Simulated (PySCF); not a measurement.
Gas-phase reaction: SF6 + O3 = SO3 + 6 F

Energies from PySCF, thermal terms from the rigid-rotor harmonic-oscillator model, ideal gas at 1 bar. Table values come from the NASA 1993 polynomials. After a fit of one offset per element over all species, the range-separated, M06-2X, PBE0/def2-QZVP and CCSD(T)/def2-TZVPP enthalpies, where run, lie to one side of the table for O3 (+19 kJ/mol): a fault of the table's entry, another state or a shared error of the levels is possible; this was not checked at source. † marks an energy on the PBE0/def2-TZVP geometry and frequencies; other levels use their own. MP2 and CCSD(T) freeze the core. 6-31G* has spherical d functions here. Open shells (unrestricted): F (multiplicity 2); the rest are closed-shell singlets. Spin-orbit splitting is ignored; it lowers the true energy and changes the entropy of F. B3LYP is the form with VWN-RPA correlation. MP2 isn't extrapolated to the basis-set limit. CCSD(T) isn't extrapolated to the basis-set limit. Strong static correlation: O3. Warning, large T1 diagnostic: O3 (CCSD(T)/def2-SVP†).

```
level               ΔH°(298 K), kJ
------------------  --------------
table                       1159.3
B3LYP/6-31G*                     ?
B3LYP/def2-TZVP†                 ?
CCSD(T)/def2-SVP†           1002.2
HF/def2-TZVP†                162.9
MP2/def2-TZVPP†             1232.4
PBE/def2-SVP                1389.6
PBE0/def2-QZVP†                  ?
PBE0/def2-SVP†              1162.8
r2SCAN/def2-TZVP†           1189.4
ωB97X-V/def2-TZVP†               ?
```

**Question.** What belongs in the gaps?

**Answer.** 
- B3LYP/6-31G*, ΔH°(298 K), kJ: 1190.1
- B3LYP/def2-TZVP†, ΔH°(298 K), kJ: 1086.3
- PBE0/def2-QZVP†, ΔH°(298 K), kJ: 1122.1
- ωB97X-V/def2-TZVP†, ΔH°(298 K), kJ: 1151.3
